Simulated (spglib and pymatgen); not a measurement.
# ZnCu$_{2}$SiSe$_{4}$ in Pmn2₁

Space group Pmn2₁ (No. 31); a = 7.834 Å, b = 6.844 Å, c = 6.511 Å, α = β = γ = 90.00°

```json
[
 {"atom": "Zn", "site": "2a", "symmetry": "m..", "x": "0.0000", "y": "0.6506", "z": "0.1566"},
 {"atom": "Si", "site": "2a", "symmetry": "m..", "x": "0.0000", "y": "0.3297", "z": "0.6552"},
 {"atom": "Cu", "site": "4b", "symmetry": "1", "x": "0.2528", "y": "0.1741", "z": "0.1632"},
 {"atom": "Se", "site": "2a", "symmetry": "m..", "x": "0.5000", "y": "0.3501", "z": "0.0395"},
 {"atom": "Se", "site": "2a", "symmetry": "m..", "x": "0.0000", "y": "0.3173", "z": "0.0132"},
 {"atom": "Se", "site": "4b", "symmetry": "1", "x": "0.2401", "y": "0.1624", "z": "0.5351"}
]
```

All Se atoms are moved by 0.15 Å along [100], the rest is kept.

Task: Give the symmetry of the changed crystal and its independent sites.

Result: Monoclinic, point group m (order 2, from 4), Pearson symbol mP16. Geometry alone; nothing is said of energy. Sites in one of the equivalent settings:

Space group Pc (No. 7); a = 6.511 Å, b = 6.844 Å, c = 10.186 Å, α = γ = 90.00°, β = 129.73°

```json
[
 {"atom": "Zn", "site": "2a", "symmetry": "1", "x": "0.8434", "y": "0.6506", "z": "0.0000"},
 {"atom": "Si", "site": "2a", "symmetry": "1", "x": "0.3448", "y": "0.3297", "z": "0.0000"},
 {"atom": "Cu", "site": "2a", "symmetry": "1", "x": "0.0897", "y": "0.1741", "z": "0.2528"},
 {"atom": "Cu", "site": "2a", "symmetry": "1", "x": "0.5840", "y": "0.1741", "z": "0.7472"},
 {"atom": "Se", "site": "2a", "symmetry": "1", "x": "0.4796", "y": "0.6499", "z": "0.0191"},
 {"atom": "Se", "site": "2a", "symmetry": "1", "x": "0.0059", "y": "0.3173", "z": "0.0191"},
 {"atom": "Se", "site": "2a", "symmetry": "1", "x": "0.7242", "y": "0.1624", "z": "0.2593"},
 {"atom": "Se", "site": "2a", "symmetry": "1", "x": "0.2439", "y": "0.1624", "z": "0.7790"}
]
```

Structure: Materials Project mp-1104843, relaxed with DFT. (spglib and pymatgen; tolerance 0.01 Å.)
